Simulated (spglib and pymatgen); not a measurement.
Space group P4₂/mnm (No. 136); a = b = 6.4860 Å, c = 6.7948 Å, α = β = γ = 90.00°

```json
[
 {"atom": "Ga", "site": "8j", "symmetry": "..m", "x": "0.1544", "y": "0.1544", "z": "0.2339"},
 {"atom": "Ga", "site": "4c", "symmetry": "2/m..", "x": "0.0000", "y": "0.5000", "z": "0.0000"},
 {"atom": "Os", "site": "4g", "symmetry": "m.2m", "x": "0.3388", "y": "0.3388", "z": "0.5000"}
]
```

Q: List the spots of the zero-order Laue zone for the beam along [211].

A: one of each Friedel pair, out to 0.90 1/Å (kinematic intensities, thin crystal, no double diffraction; above 0.5 % of the strongest):

```
hkl      g (1/Å)  d (Å)  I (%)
-------  -------  -----  -----
0 1 -1     0.213  4.692    100
1 -1 -1    0.263  3.801    100
0 2 -2     0.426  2.346     26
1 1 -3     0.492  2.031     92
2 -2 -2    0.526  1.901     31
2 -1 -3    0.560  1.785    2.5
2 -3 -1    0.575  1.739     18
0 3 -3     0.639  1.564     33
2 0 -4     0.665  1.505    4.6
2 -4 0     0.690  1.450     63
1 -4 2     0.701  1.427     83
2 1 -5     0.813  1.231    4.6
3 -4 -2    0.825  1.212    2.2
2 -5 1     0.843  1.186    0.9
0 4 -4     0.853  1.173     24
1 -5 3     0.902  1.109     36
```

Structure: Materials Project mp-570844, relaxed with DFT. By spglib and pymatgen, symprec 0.01 Å.
